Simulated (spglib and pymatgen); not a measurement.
Space group P6₃/mmc (No. 194); a = b = 4.5523 Å, c = 9.0357 Å, α = β = 90.00°, γ = 120.00°

```csv
atom,site,symmetry,x,y,z
Tb,2c,-6m2,0.3333,0.6667,0.2500
In,2a,-3m.,0.0000,0.0000,0.0000
Pt,4f,3m.,0.6667,0.3333,0.0913
```

### Question
Do the factor-group analysis of the Γ-point phonons.

### Answer
Point group 6/mmm, 8 atoms in the primitive cell, 24 modes. Γ = A1g + 2B1g + E1g + 2E2g + 3A2u + 2B2u + 3E1u + 2E2u. Acoustic: A2u + E1u. IR active: 2A2u + 2E1u. Raman active: A1g + E1g + 2E2g. Silent: 2B1g + 2B2u + 2E2u. (Labels as in phonopy's character tables, standard setting.)

Structure: Materials Project mp-1092248, relaxed with DFT. By spglib and pymatgen, symprec 0.01 Å.
